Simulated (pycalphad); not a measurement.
CALPHAD calculation (pycalphad, COST 507 light-alloy database (1999)), 1 atm. These are 1990s assessments: newer ones move some temperatures and phases. Phase fractions are per mole of atoms.

### Question
Give the equilibrium state of Zn-35.73Sn (wt.%) at 37 °C.

### Answer
```
T = 310.00 K, P = 101325 Pa, N = 1 mol of atoms
G = -13606 J/mol, H = 310 J/mol, S = 44.89 J/(mol K)  (SER reference)
chemical potentials (J/mol): Zn -12911, Sn -15876
phase             fraction      x(Zn)      x(Sn)
HCP_ZN              0.7652     1.0000   3.31e-06
BCT_A5              0.2348     0.0016     0.9984
```

### Question
Give the equilibrium state of Zn-35.73Sn (wt.%) at 267 °C.

### Answer
```
T = 540.00 K, P = 101325 Pa, N = 1 mol of atoms
G = -26173 J/mol, H = 9655 J/mol, S = 66.35 J/(mol K)  (SER reference)
chemical potentials (J/mol): Zn -24539, Sn -31508
phase             fraction      x(Zn)      x(Sn)
HCP_ZN              0.6769     0.9989     0.0011
LIQUID              0.3231     0.2769     0.7231
```

HCP_ZN is hcp (Zn); BCT_A5 is bct (Sn).
